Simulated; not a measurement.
Input for the program: R-wB97M-V/def2-TZVPP on C3H6O (SMILES CC(C)=O).

Input for the program:
```yaml
crystal:
  periodic: [false, false, false]
  atoms:
    - {symbol: C, position_ang: [-1.26784185, -0.15269237, 0.21511153]}
    - {symbol: C, position_ang: [-0.01246816, 0.63730249, -0.08273176]}
    - {symbol: C, position_ang: [1.27378974, -0.15367897, -0.17561508]}
    - {symbol: O, position_ang: [-0.03584272, 1.83585232, -0.23785980]}
    - {symbol: H, position_ang: [-1.43255246, -0.90382323, -0.56164410]}
    - {symbol: H, position_ang: [-1.15928943, -0.69232392, 1.15935529]}
    - {symbol: H, position_ang: [-2.12492618, 0.51429373, 0.26863563]}
    - {symbol: H, position_ang: [1.46433412, -0.67302975, 0.76715232]}
    - {symbol: H, position_ang: [1.19020434, -0.92167358, -0.94878796]}
    - {symbol: H, position_ang: [2.10459259, 0.50977329, -0.40361608]}
basis:
  gaussian:
    orbitals: def2-TZVPP
hamiltonian:
  xc: {name: wB97M-V}
scf: {lower_state_search: off}
```

**Question.** Give the final energy of this run.

**Answer.** -193.1448 hartree.
